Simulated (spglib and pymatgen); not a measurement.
This cell was written in a non-standard basis with a shifted origin.

```xyz
32
Lattice="12.1683 12.1683 6.0957 0.0000 -12.1683 6.0957 12.1683 0.0000 6.0957" Properties=species:S:1:pos:R:3 pbc="T T T"
Sb     7.5342    -4.0546     7.2057
Sb    11.7135    -0.9196    10.2536
Sb    20.7468     3.2598    13.3014
Sb    10.4833    -5.9594     9.7573
Sb    17.7977     5.1646     9.7573
Sb    13.6184   -10.1387    12.8051
Sb    14.6626    -2.8244    12.8051
Sb     4.3992     0.1247     4.1579
Tm    18.9023    -1.4098    14.8064
Tm    16.2597     3.0775    11.4277
Tm    13.7612     1.3698     9.7785
Tm     3.2946    -5.4692     5.2044
Tm     9.8236     6.0660     6.7306
Tm     5.9371    -9.9564     8.5832
Tm    10.1756    -3.0067     8.5832
Tm     8.4357    -8.2487    10.2324
Tm    12.0213    -3.8723    11.4277
Tm     9.3787     0.6150     8.7107
Tm     6.2892    -6.8608     6.7306
Tm    12.8182    -7.4940    11.3001
Tm    11.5313     3.5675     8.3798
Tm    10.6656     1.7218     5.5353
Tm     7.0440     0.9249     5.6628
Tm    14.5198    -2.1646     9.7785
Tm    12.3733    -0.7767     7.1845
Tm     5.4471    -2.5166     5.5353
Tm    13.1281     7.0090     8.2523
Tm    15.9077    -0.0181    13.2802
Tm     9.0688    -1.7197     5.6628
Tm    15.1529     4.3644     8.2523
Tm    19.8454     7.4539    10.2324
Tm    16.7497    -4.3623    14.4755
```

Question: Find the space group, the conventional cell and the occupied Wyckoff positions.

Answer: Tetragonal, point group 4/m, Pearson symbol tP32; the primitive cell holds 32 atoms. Sites, in one of the equivalent choices of origin:

Space group P4₂/n, origin choice 1 (No. 86); a = b = 12.1683 Å, c = 6.0957 Å, α = β = γ = 90.00°

```
atom  site  symmetry       x       y       z
----  ----  --------  ------  ------  ------
Tm      8g         1  0.1742  0.2856  0.0167
Tm      8g         1  0.1452  0.0312  0.7128
Tm      8g         1  0.1087  0.5832  0.0376
Sb      8g         1  0.1995  0.0429  0.2093
```

The structure is the DFT-relaxed one (GGA, GGA+U or r2SCAN) of Materials Project entry mp-17861. (spglib and pymatgen; tolerance 0.01 Å.)
